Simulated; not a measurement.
# N on Cu(110): change of the work function, part 2 of 4

How does N on the hollow site change the work function of Cu(110) as the layer fills?

Plane-wave DFT, PBE, built-in PAW.

So far, work function, upper face (eV): step 2 (the clean slab) 4.43.

## 3. Adsorbate added, k-mesh 4×4×1, coverage 0.111 ML

System of this step: Cu36N (N/Cu(110)). The cell holds 37 atoms: 36 Cu and 1 N. Its edges and angles: a = 10.830 Å, b = 7.658 Å, c = 22.395 Å, α = 90.0°, β = 90.0°, γ = 90.0°. Vacuum lies along c.

The clean slab as it ended is repeated in the plane and the adsorbate is set on one face; the cell's size fixes the coverage, and the k-mesh shrinks with it to keep the sampling density about even. Adsorbate and upper layers relax, since the dipole depends on the height.

The input, input.yaml:

```yaml
crystal:
  lattice:
    - [10.83, 0.0, 0.0]
    - [0.0, 7.6579664403, 0.0]
    - [0.0, 0.0, 22.3950408427]
  atoms:
    - { symbol: Cu, position: [0.1666666667, 0.1666666667, 0.4018746857] }
    - { symbol: Cu, position: [0.0, 0.0, 0.4588662201] }
    - { symbol: Cu, position: [0.1666666667, 0.1666666667, 0.5192531577] }
    - { symbol: Cu, position: [0.0, 0.0, 0.5713336686] }
    - { symbol: Cu, position: [0.1666666667, 0.5, 0.4018746857] }
    - { symbol: Cu, position: [0.0, 0.3333333333, 0.4588662201] }
    - { symbol: Cu, position: [0.1666666667, 0.5, 0.5192531577] }
    - { symbol: Cu, position: [0.0, 0.3333333333, 0.5713336686] }
    - { symbol: Cu, position: [0.1666666667, 0.8333333333, 0.4018746857] }
    - { symbol: Cu, position: [0.0, 0.6666666667, 0.4588662201] }
    - { symbol: Cu, position: [0.1666666667, 0.8333333333, 0.5192531577] }
    - { symbol: Cu, position: [0.0, 0.6666666667, 0.5713336686] }
    - { symbol: Cu, position: [0.5, 0.1666666667, 0.4018746857] }
    - { symbol: Cu, position: [0.3333333333, 0.0, 0.4588662201] }
    - { symbol: Cu, position: [0.5, 0.1666666667, 0.5192531577] }
    - { symbol: Cu, position: [0.3333333333, 0.0, 0.5713336686] }
    - { symbol: Cu, position: [0.5, 0.5, 0.4018746857] }
    - { symbol: Cu, position: [0.3333333333, 0.3333333333, 0.4588662201] }
    - { symbol: Cu, position: [0.5, 0.5, 0.5192531577] }
    - { symbol: Cu, position: [0.3333333333, 0.3333333333, 0.5713336686] }
    - { symbol: Cu, position: [0.5, 0.8333333333, 0.4018746857] }
    - { symbol: Cu, position: [0.3333333333, 0.6666666667, 0.4588662201] }
    - { symbol: Cu, position: [0.5, 0.8333333333, 0.5192531577] }
    - { symbol: Cu, position: [0.3333333333, 0.6666666667, 0.5713336686] }
    - { symbol: Cu, position: [0.8333333333, 0.1666666667, 0.4018746857] }
    - { symbol: Cu, position: [0.6666666667, 0.0, 0.4588662201] }
    - { symbol: Cu, position: [0.8333333333, 0.1666666667, 0.5192531577] }
    - { symbol: Cu, position: [0.6666666667, 0.0, 0.5713336686] }
    - { symbol: Cu, position: [0.8333333333, 0.5, 0.4018746857] }
    - { symbol: Cu, position: [0.6666666667, 0.3333333333, 0.4588662201] }
    - { symbol: Cu, position: [0.8333333333, 0.5, 0.5192531577] }
    - { symbol: Cu, position: [0.6666666667, 0.3333333333, 0.5713336686] }
    - { symbol: Cu, position: [0.8333333333, 0.8333333333, 0.4018746857] }
    - { symbol: Cu, position: [0.6666666667, 0.6666666667, 0.4588662201] }
    - { symbol: Cu, position: [0.8333333333, 0.8333333333, 0.5192531577] }
    - { symbol: Cu, position: [0.6666666667, 0.6666666667, 0.5713336686] }
    - { symbol: "N", position: [0.1666666667, 0.1666666667, 0.5981253143] }
kpoints:
  mp_grid: { grid: [4, 4, 1] }
hamiltonian:
  xc: pbe
scf:
  occupations: { method: fermi_dirac, width: 0.1 }
  convergence: { dr2_threshold: 1.0e-08 }
efield:
  axis: 3
  dipole_correction: true
  ramp_position: 0.97
  ramp_width: 0.06
relax:
  f_tol: 0.02
  max_steps: 60
  constraints:
    - { sites: [0, 1, 4, 5, 8, 9, 12, 13, 16, 17, 20, 21, 24, 25, 28, 29, 32, 33] }
output:
  write_potential: true
  write_density: true
  volumetric_format: npy
```

The run is started by

```console
dft run input.yaml --threads 4 --pin off --max-ram 16384MiB --backend cpu --events-out ev --progress --plain --runs-dir out
```

Numbers of over 12 decimals in the logs are rounded to 6 here.

The log of the run:

```text
[...]
Crystal: 37 atoms, lattice volume = 1857.350 Å³
Basis set: ecut = 420 eV, 36319 PW (Γ), exchange–correlation on 150×108×300 points (8 copies of the dense FFT grid, shifted against one another)
Bands: 414, of which v1, the nominal top of the filled ones, is band 345 counted from 1 (344 counted from 0)
Symmetry: 4 space group operations
[...]
k-points: 9 of 16
[...]
SCF iter   1: F=—  HF=-238871.933541 eV  |F-HF|=—  |Δ(HF+E_count)|=         —  Δρ=2.13e-3  dr2=2.64e-1  ethr=1.77e-3  p=-0.126 e·Å  D=-1.23e-2 V/Å  ΔV_dip=0.27 eV  dr2_dipole=5.39e-4  V_vac-E_F(+/−)=4.57/4.29 eV  ⟨swp⟩=11.2  Hψ=19775  notcnv=0  defer=120
[...]
SCF iter  13: F=-238871.939609 eV  HF=-238871.939609 eV  |F-HF|=1.33e-7  |Δ(HF+E_count)|=   1.76e-7  Δρ=7.48e-7  dr2=8.77e-9  ethr=1.45e-12  p=-0.127 e·Å  D=-1.24e-2 V/Å  ΔV_dip=0.28 eV  dr2_dipole=5.94e-12  V_vac-E_F(+/−)=4.64/4.36 eV  ⟨swp⟩=7.1  Hψ=24510  notcnv=0
SCF 1 converged in 13 iterations: F = -238871.939609 eV  dr2 = 8.77e-9
[...]
relax step   1: F+E_penalty+E_count = -238871.93960877 eV  Δ(F+E_penalty+E_count) = +0.000e0 eV  max|allowed force component| = 2.125e0 eV/Å  Δτ_max = 0.0000 Å  (13 SCF iters, accepted)
[...]
SCF iter  12: F=-238872.161967 eV  HF=-238872.161967 eV  |F-HF|=1.23e-7  |Δ(HF+E_count)|=   2.12e-7  Δρ=8.08e-7  dr2=8.85e-9  ethr=1.45e-12  p=-0.123 e·Å  D=-1.20e-2 V/Å  ΔV_dip=0.27 eV  dr2_dipole=3.60e-12  V_vac-E_F(+/−)=4.62/4.35 eV  ⟨swp⟩=8.1  Hψ=22696  notcnv=0
SCF 2 converged in 12 iterations: F = -238872.161967 eV  dr2 = 8.85e-9
[...]
relax step   2: F+E_penalty+E_count = -238872.16196684 eV  Δ(F+E_penalty+E_count) = -2.224e-1 eV  max|allowed force component| = 1.727e0 eV/Å  Δτ_max = 0.0679 Å  (12 SCF iters, accepted)
SCF iter   1: F=—  HF=-238872.841333 eV  |F-HF|=—  |Δ(HF+E_count)|=         —  Δρ=7.76e-3  dr2=7.08e-1  ethr=1.11e-3  p=-0.123 e·Å  D=-1.20e-2 V/Å  ΔV_dip=0.27 eV  dr2_dipole=5.24e-3  V_vac-E_F(+/−)=4.60/4.33 eV  ⟨swp⟩=6.3  Hψ=13432  notcnv=0  defer=188
[...]
SCF iter  14: F=-238872.623179 eV  HF=-238872.623179 eV  |F-HF|=5.14e-8  |Δ(HF+E_count)|=   5.24e-8  Δρ=4.71e-7  dr2=5.85e-9  ethr=1.45e-12  p=-0.109 e·Å  D=-1.06e-2 V/Å  ΔV_dip=0.24 eV  dr2_dipole=1.20e-10  V_vac-E_F(+/−)=4.56/4.32 eV  ⟨swp⟩=7.1  Hψ=23565  notcnv=0
SCF 3 converged in 14 iterations: F = -238872.623179 eV  dr2 = 5.85e-9
[...]
relax step   3: F+E_penalty+E_count = -238872.62317885 eV  Δ(F+E_penalty+E_count) = -4.612e-1 eV  max|allowed force component| = 2.679e-1 eV/Å  Δτ_max = 0.1943 Å  (14 SCF iters, accepted)
[...]
relax step   4: F+E_penalty+E_count = -238872.56917267 eV  Δ(F+E_penalty+E_count) = +5.401e-2 eV  max|allowed force component| = 6.135e-1 eV/Å  Δτ_max = 0.2000 Å  (15 SCF iters, rejected (line search))
[...]
relax step   5: F+E_penalty+E_count = -238872.71207235 eV  Δ(F+E_penalty+E_count) = -8.889e-2 eV  max|allowed force component| = 2.824e-2 eV/Å  Δτ_max = 0.1000 Å  (14 SCF iters, accepted)
SCF iter   1: F=—  HF=-238872.717711 eV  |F-HF|=—  |Δ(HF+E_count)|=         —  Δρ=8.34e-4  dr2=6.64e-3  ethr=1.33e-5  p=-0.111 e·Å  D=-1.08e-2 V/Å  ΔV_dip=0.24 eV  dr2_dipole=5.76e-6  V_vac-E_F(+/−)=4.57/4.33 eV  ⟨swp⟩=6.0  Hψ=9659  notcnv=0  defer=102
[...]
SCF iter  10: F=-238872.714208 eV  HF=-238872.714208 eV  |F-HF|=5.18e-8  |Δ(HF+E_count)|=   3.10e-8  Δρ=6.57e-7  dr2=8.77e-9  ethr=1.45e-12  p=-0.111 e·Å  D=-1.09e-2 V/Å  ΔV_dip=0.24 eV  dr2_dipole=1.09e-9  V_vac-E_F(+/−)=4.57/4.33 eV  ⟨swp⟩=6.4  Hψ=24803  notcnv=0
SCF 6 converged in 10 iterations: F = -238872.714208 eV  dr2 = 8.77e-9
relax step   6: F+E_penalty+E_count = -238872.71420837 eV  Δ(F+E_penalty+E_count) = -2.136e-3 eV  max|allowed force component| = 9.521e-3 eV/Å  Δτ_max = 0.0168 Å  (10 SCF iters, accepted)
NSCF: frozen V_eff on 9 k-points
the search or the solves at the SCF's close may have found levels that the self-consistency loop had missed (the run counts none). By its estimate they hold under 1e-12 electrons; where the run keeps them, the occupations were computed again with them
the band table was solved once a step of the walk had ended and its energy, with any forces and stress, was formed, with the checks that follow a solve (10240 applications of the Hamiltonian). They found nothing against the state; the energy, forces and stress were not computed again (output.eigenvalues in the input reference)
WARN: The output density's exchange-correlation potential varies sharply where the density is thin. Do not read a vacuum level from v_tot or v_xc, or from such a field of the output density. On a cell that repeats whose density bears no net charge and no dipole along the vacuum's axis use v_es (v_loc + v_h of the components); under efield.dipole_correction with no amplitude use v_es + v_field, which holds any externa [...]
SCF converged after 10 iterations
Free energy (F): -238872.714208 eV
[...]
Internal energy: -238872.256391 eV  (E = F + TS)
E sigma→0 (E₀):  -238872.485299 eV
Entropy (-TS):   -0.457818 eV (-12.373 meV/atom)
Fermi energy:    0.501884 eV
Dipole field:    D = -0.010871 V/Å  (p = -0.111586 e·Å, saw-weighted, corrected)
Work function:   Φ+ = 4.5733 eV   Φ− = 4.3298 eV
[...]
--- Forces (eV/Å), atoms counted from 1 ---
  atom   1  Cu     0.00000000     0.00000000    -0.14167160
  atom   2  Cu    -0.29619315    -0.13371736    -0.39975471
  atom   3  Cu     0.00000000     0.00000000    -0.00688700
  atom   4  Cu     0.00082787    -0.00108033     0.00155342
  atom   5  Cu     0.00000000     0.02715241     0.26370737
  atom   6  Cu    -0.29619315     0.13371736    -0.39975471
  atom   7  Cu     0.00000000    -0.00251838    -0.00307801
  atom   8  Cu     0.00082787     0.00108033     0.00155342
  atom   9  Cu     0.00000000    -0.02715241     0.26370737
  atom  10  Cu    -0.27654435     0.00000000    -0.50536103
  atom  11  Cu     0.00000000     0.00251838    -0.00307801
  atom  12  Cu     0.00156270     0.00000000    -0.00017095
  atom  13  Cu     0.04802356     0.00000000     0.49114240
  atom  14  Cu     0.29619315    -0.13371736    -0.39975471
  atom  15  Cu     0.00002697     0.00000000    -0.00074033
  atom  16  Cu    -0.00082787    -0.00108033     0.00155342
  atom  17  Cu     0.02984804     0.02349155     0.48101706
  atom  18  Cu     0.29619315     0.13371736    -0.39975471
  atom  19  Cu    -0.00168991    -0.00004594    -0.00080335
  atom  20  Cu    -0.00082787     0.00108033     0.00155342
  atom  21  Cu     0.02984804    -0.02349155     0.48101706
  atom  22  Cu     0.27654435     0.00000000    -0.50536103
  atom  23  Cu    -0.00168991     0.00004594    -0.00080335
  atom  24  Cu    -0.00156270     0.00000000    -0.00017095
  atom  25  Cu    -0.04802356     0.00000000     0.49114240
  atom  26  Cu     0.00000000     0.00310596    -0.24187400
  atom  27  Cu    -0.00002697     0.00000000    -0.00074033
  atom  28  Cu     0.00000000     0.00073970     0.00070016
  atom  29  Cu    -0.02984804     0.02349155     0.48101706
  atom  30  Cu     0.00000000    -0.00310596    -0.24187400
  atom  31  Cu     0.00168991    -0.00004594    -0.00080335
  atom  32  Cu     0.00000000    -0.00073970     0.00070016
  atom  33  Cu    -0.02984804    -0.02349155     0.48101706
  atom  34  Cu     0.00000000     0.00000000    -0.19801923
  atom  35  Cu     0.00168991     0.00004594    -0.00080335
  atom  36  Cu     0.00000000     0.00000000     0.00041847
  atom  37  N      0.00000000     0.00000000     0.00952055
  max |Σ_I F_I| component: 6.21e-5 eV/Å
--- Band table (eV; the first three rows and the last of 9) ---
  k-point 0: bands = [... 341 lower, -0.0639, -0.0017, 0.0640, 0.3282, 0.6520, 0.7360, 0.7448, 0.9231, ... 65 higher]
  k-point 1: bands = [... 341 lower, -0.0583, 0.1040, 0.2187, 0.4049, 0.4253, 0.7855, 1.1088, 1.1922, ... 65 higher]
  k-point 2: bands = [... 341 lower, 0.5251, 0.5661, 0.5882, 0.6369, 0.7724, 0.7726, 0.8471, 1.0050, ... 65 higher]
  k-point 8: bands = [... 341 lower, 0.5831, 0.6030, 0.6763, 0.7023, 0.7817, 0.7834, 0.8332, 0.9045, ... 65 higher]
--- Relaxed structure (6 steps of the walk, 5 accepted, 0 SCFs on fresh bases) ---
  F+E_penalty+E_count = -238872.71420837 eV   max|allowed force component| = 9.521e-3 eV/Å
  atoms:
    - { symbol: Cu, position: [0.166667, 0.166667, 0.4018746857] }
    - { symbol: Cu, position: [1.6666659794015235e-11, 1.6666659794015235e-11, 0.458866] }
    - { symbol: Cu, position: [0.166667, 0.166667, 0.507118] }
    - { symbol: Cu, position: [0.027033, 0.0006981, 0.576313] }
    - { symbol: Cu, position: [0.166667, 0.500000, 0.4018746857] }
    - { symbol: Cu, position: [1.6666659794015235e-11, 0.333333, 0.458866] }
    - { symbol: Cu, position: [0.166667, 0.506503, 0.513884] }
    - { symbol: Cu, position: [0.027033, 0.332635, 0.576313] }
    - { symbol: Cu, position: [0.166667, 0.833333, 0.4018746857] }
    - { symbol: Cu, position: [1.6666659794015235e-11, 0.666667, 0.458866] }
    - { symbol: Cu, position: [0.166667, 0.826830, 0.513884] }
    - { symbol: Cu, position: [0.0063505, 0.666667, 0.571810] }
    - { symbol: Cu, position: [0.500000, 0.166667, 0.4018746857] }
    - { symbol: Cu, position: [0.333333, 1.6666659794015235e-11, 0.458866] }
    - { symbol: Cu, position: [0.490390, 0.166667, 0.523189] }
    - { symbol: Cu, position: [0.306300, 0.0006981, 0.576313] }
    - { symbol: Cu, position: [0.500000, 0.500000, 0.4018746857] }
    - { symbol: Cu, position: [0.333333, 0.333333, 0.458866] }
    - { symbol: Cu, position: [0.492213, 0.495031, 0.522588] }
    - { symbol: Cu, position: [0.306300, 0.332635, 0.576313] }
    - { symbol: Cu, position: [0.500000, 0.833333, 0.4018746857] }
    - { symbol: Cu, position: [0.333333, 0.666667, 0.458866] }
    - { symbol: Cu, position: [0.492213, 0.838302, 0.522588] }
    - { symbol: Cu, position: [0.326983, 0.666667, 0.571810] }
    - { symbol: Cu, position: [0.833333, 0.166667, 0.4018746857] }
    - { symbol: Cu, position: [0.666667, 1.6666659794015235e-11, 0.458866] }
    - { symbol: Cu, position: [0.842944, 0.166667, 0.523189] }
    - { symbol: Cu, position: [0.666667, 0.000809807, 0.569456] }
    - { symbol: Cu, position: [0.833333, 0.500000, 0.4018746857] }
    - { symbol: Cu, position: [0.666667, 0.333333, 0.458866] }
    - { symbol: Cu, position: [0.841121, 0.495031, 0.522588] }
    - { symbol: Cu, position: [0.666667, 0.332524, 0.569456] }
    - { symbol: Cu, position: [0.833333, 0.833333, 0.4018746857] }
    - { symbol: Cu, position: [0.666667, 0.666667, 0.458866] }
    - { symbol: Cu, position: [0.841121, 0.838302, 0.522588] }
    - { symbol: Cu, position: [0.666667, 0.666667, 0.568741] }
    - { symbol: N, position: [0.166667, 0.166667, 0.594761] }
```

Wall time 46 min (4 threads of Arm Neoverse V1, shared host); peak memory 13 GiB.

This run has no spin polarisation although its electron count is odd.

The steps of the relaxation:

```csv
step,energy less that of the first step (eV),largest force component (eV/Å)
1,0.0000,2.1245
2,-0.2224,1.7274
3,-0.6836,0.2679
4,-0.6296,0.6135
5,-0.7725,0.0282
6,-0.7746,0.0095
```

Relaxation step 4 was tried and not accepted.

The run keeps the 4 symmetry operations that it works with, so distortions that break them were not tested.

The atoms that moved most (Å):

```csv
atom,dx,dy,dz,length
Cu4,0.293,0.005,0.112,0.313
Cu8,0.293,-0.005,0.112,0.313
Cu16,-0.293,0.005,0.112,0.313
Cu20,-0.293,-0.005,0.112,0.313
Cu3,0.000,0.000,-0.272,0.272
Cu27,0.104,0.000,0.088,0.136
Cu15,-0.104,0.000,0.088,0.136
Cu7,0.000,0.050,-0.120,0.130
```

Final coordinates:

```
Cu N
1.0
    10.83000    0.00000    0.00000
     0.00000    7.65797    0.00000
     0.00000    0.00000   22.39504
Cu N
36 1
Direct
  0.16667 0.16667 0.40187
  0.00000 0.00000 0.45887
  0.16667 0.16667 0.50712
  0.02703 0.00070 0.57631
  0.16667 0.50000 0.40187
  0.00000 0.33333 0.45887
  0.16667 0.50650 0.51388
  0.02703 0.33264 0.57631
  0.16667 0.83333 0.40187
  0.00000 0.66667 0.45887
  0.16667 0.82683 0.51388
  0.00635 0.66667 0.57181
  0.50000 0.16667 0.40187
  0.33333 0.00000 0.45887
  0.49039 0.16667 0.52319
  0.30630 0.00070 0.57631
  0.50000 0.50000 0.40187
  0.33333 0.33333 0.45887
  0.49221 0.49503 0.52259
  0.30630 0.33264 0.57631
  0.50000 0.83333 0.40187
  0.33333 0.66667 0.45887
  0.49221 0.83830 0.52259
  0.32698 0.66667 0.57181
  0.83333 0.16667 0.40187
  0.66667 0.00000 0.45887
  0.84294 0.16667 0.52319
  0.66667 0.00081 0.56946
  0.83333 0.50000 0.40187
  0.66667 0.33333 0.45887
  0.84112 0.49503 0.52259
  0.66667 0.33252 0.56946
  0.83333 0.83333 0.40187
  0.66667 0.66667 0.45887
  0.84112 0.83830 0.52259
  0.66667 0.66667 0.56874
  0.16667 0.16667 0.59476
```

This step gave:

```
energy at zero smearing        : -238872.4853 eV
work function, upper face      : 4.573 eV
work function, lower face      : 4.330 eV
dipole along the normal        : -0.1116 e·Å
step between the vacuum levels : 0.2435 eV
```

Running mean over 1.276 Å of the planar mean; the ramp of the sawtooth is left out. Table of electron's electrostatic potential energy less the Fermi level by z:

```csv
z (Å),electron's electrostatic potential energy less the Fermi level (eV)
2.99,4.33
3.43,4.33
3.88,4.33
4.33,4.33
4.78,4.33
5.23,4.33
5.67,4.32
6.12,4.30
6.57,4.24
7.02,4.07
7.47,3.55
7.91,1.59
8.36,-2.50
8.81,-6.49
9.26,-8.25
9.70,-8.62
10.15,-8.68
10.60,-8.36
11.05,-8.17
11.35,-8.30
11.79,-9.01
12.24,-9.37
12.69,-8.93
13.14,-6.33
13.59,-1.85
14.03,2.20
14.48,3.91
14.93,4.37
15.38,4.51
15.83,4.55
16.27,4.57
16.72,4.57
17.17,4.57
17.62,4.57
18.07,4.57
18.51,4.57
18.96,4.57
19.41,4.57
```

The relaxation took 6 steps and lowered the energy by 0.77 eV; the largest force on the free atoms ends at 0.0095 eV/Å.

The covered face has 4.57 eV, +0.14 eV against the clean one; the bare back face has moved by -0.10 eV, a measure of how thin the slab is.

(Continued in part 3 of 4.)

[Logs are printed without paths, hosts, clocks, repeated set-up lines and the standing remarks that a program may print on its own settings, such as how far it seeks lower states.]

[Hosts, paths, dates, database ids (printed as entryN), source tags and the programs' standing remarks are cut or masked in the printed files.]

[Maps of the electrostatic potential energy from the program leave out the sawtooth potential of an applied field or a dipole correction, so their vacuum need not be flat; planar profiles and work functions include it.]
